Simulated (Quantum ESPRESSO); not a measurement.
## Convergence test for RuO2 (P4_2/mnm, 6 atoms in the cell)

```yaml
crystal:
  lattice:
    - [4.55736, 0.00000, 0.00000]
    - [0.00000, 4.55736, 0.00000]
    - [0.00000, 0.00000, 3.16330]
  atoms:
    - { symbol: Ru, position: [0.50000, 0.50000, 0.50000] }
    - { symbol: Ru, position: [0.00000, 0.00000, 0.00000] }
    - { symbol: O, position: [0.80544, 0.19456, 0.50000] }
    - { symbol: O, position: [0.19456, 0.80544, 0.50000] }
    - { symbol: O, position: [0.30544, 0.30544, 0.00000] }
    - { symbol: O, position: [0.69456, 0.69456, 0.00000] }
```

Level of theory: PBE, GBRV 1.5 ultrasoft (PBE) pseudopotentials (plane waves; Quantum ESPRESSO 7.5).

The starting cell comes from a database of computed structures (which also holds hypothetical and non-ambient phases and stackings), without a prior relaxation at this level. Its lattice was rescaled by a random factor within 2.5 % of one. Spin polarisation is off. In the base run, with a pressure of about -7 GPa the cell is away from its equilibrium volume at this level.

Held fixed: ecutwfc = 40 Ry; occupations = smearing; smearing = methfessel-paxton; degauss = 0.0073499 Ry; potentials = {Ru: ru_pbe_v1.2.uspp.F.UPF, O: o_pbe_v1.2.uspp.F.UPF}; K_POINTS = automatic 8 8 10 0 0 0; conv_thr = 1e-10 Ry.

ΔF is the free energy per atom less that of the last row (640 Ry).

```json
[
 {"ecutrho": "80 Ry", "ΔF (meV/atom)": "-24.5", "pressure (GPa)": "-5.43", "largest force (eV/Å)": "0.099"},
 {"ecutrho": "120 Ry", "ΔF (meV/atom)": "-1.51", "pressure (GPa)": "-6.97", "largest force (eV/Å)": "0.099"},
 {"ecutrho": "160 Ry", "ΔF (meV/atom)": "0.09", "pressure (GPa)": "-7.10", "largest force (eV/Å)": "0.101"},
 {"ecutrho": "200 Ry", "ΔF (meV/atom)": "0.09", "pressure (GPa)": "-7.09", "largest force (eV/Å)": "0.101"},
 {"ecutrho": "240 Ry", "ΔF (meV/atom)": "0.04", "pressure (GPa)": "-7.11", "largest force (eV/Å)": "0.101"},
 {"ecutrho": "320 Ry", "ΔF (meV/atom)": "0.01", "pressure (GPa)": "-7.11", "largest force (eV/Å)": "0.101"},
 {"ecutrho": "400 Ry", "ΔF (meV/atom)": "0.02", "pressure (GPa)": "-7.10", "largest force (eV/Å)": "0.101"},
 {"ecutrho": "480 Ry", "ΔF (meV/atom)": "-0.02", "pressure (GPa)": "-7.10", "largest force (eV/Å)": "0.101"},
 {"ecutrho": "640 Ry", "ΔF (meV/atom)": "0.00", "pressure (GPa)": "-7.10", "largest force (eV/Å)": "0.101"}
]
```

Energy within 1 meV/atom of the last row: from ecutrho = 160 Ry on; the one before it is off by 1.5 meV/atom.

Pressure within 0.1 GPa of the last row: from ecutrho = 160 Ry on; the one before it is off by 0.13 GPa. The value it settles on is -7.10 GPa at this level of theory and with the other settings as held.
